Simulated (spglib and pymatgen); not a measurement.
Simulated powder pattern, Co Kα, λ = 1.79026 Å (kinematic, ideal powder, no thermal factors, no anomalous dispersion; the 14 strongest lines at most, above 1 %, up to 2θ = 90°):

```csv
2θ (°),I/Imax (%)
26.94,22
26.99,16
30.20,25
37.21,17
38.50,100
39.70,24
39.71,16
55.54,14
55.64,14
57.41,15
62.80,20
70.50,11
71.25,21
76.15,11
```

Q: To which candidate does the pattern belong?
(A) TmCoO3, Pnma (No. 62), a = 5.7088 Å, b = 7.3609 Å, c = 5.1361 Å, α = β = γ = 90.00°
(B) TmFeO3, Pnma (No. 62), a = 5.6118 Å, b = 7.6727 Å, c = 5.2725 Å, α = β = γ = 90.00°
(C) TmMnO3, Pnma (No. 62), a = 5.8124 Å, b = 7.4539 Å, c = 5.2708 Å, α = β = γ = 90.00°
(D) Tm4Zr3O12, P-1 (No. 2), a = 6.2635 Å, b = 6.2963 Å, c = 6.4431 Å, α = 99.81°, β = 98.87°, γ = 99.45°

A: B, TmFeO3, Pnma (No. 62), a = 5.6118 Å, b = 7.6727 Å, c = 5.2725 Å, α = β = γ = 90.00°

Other candidates: Tm4Zr3O12, DFT-relaxed, Materials Project mp-1216821; TmMnO3, DFT-relaxed, Materials Project mp-554270; TmCoO3, DFT-relaxed, Materials Project mp-561954.

Structure: Materials Project mp-20651, relaxed with DFT. (spglib and pymatgen; tolerance 0.01 Å.)
